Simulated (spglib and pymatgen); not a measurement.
Space group P6₃/mmc (No. 194); a = b = 7.828 Å, c = 12.419 Å, α = β = 90.00°, γ = 120.00°

```json
[
 {"atom": "Cs", "site": "2a", "symmetry": "-3m.", "x": "0.0000", "y": "0.0000", "z": "0.0000"},
 {"atom": "Ga", "site": "12k", "symmetry": ".m.", "x": "0.0772", "y": "0.5386", "z": "0.0978"},
 {"atom": "Ga", "site": "6h", "symmetry": "mm2", "x": "0.3884", "y": "0.1942", "z": "0.2500"},
 {"atom": "Au", "site": "4f", "symmetry": "3m.", "x": "0.6667", "y": "0.3333", "z": "0.0833"},
 {"atom": "Au", "site": "6h", "symmetry": "mm2", "x": "0.1903", "y": "0.3807", "z": "0.2500"}
]
```

Problem. How many optical modes are there at Γ, of which symmetry, and which show in IR and Raman spectra?

Solution. Point group 6/mmm, 30 atoms in the primitive cell, 90 modes. Γ = 5A1g + 3A2g + 5B1g + B2g + 6E1g + 8E2g + A1u + 6A2u + 3B1u + 6B2u + 9E1u + 7E2u. Acoustic: A2u + E1u. IR active: 5A2u + 8E1u. Raman active: 5A1g + 6E1g + 8E2g. Silent: 3A2g + 5B1g + B2g + A1u + 3B1u + 6B2u + 7E2u. (Labels as in phonopy's character tables, standard setting.)

Coordinates from mp-1192476 of the Materials Project (computed, not measured). By spglib and pymatgen, symprec 0.01 Å.
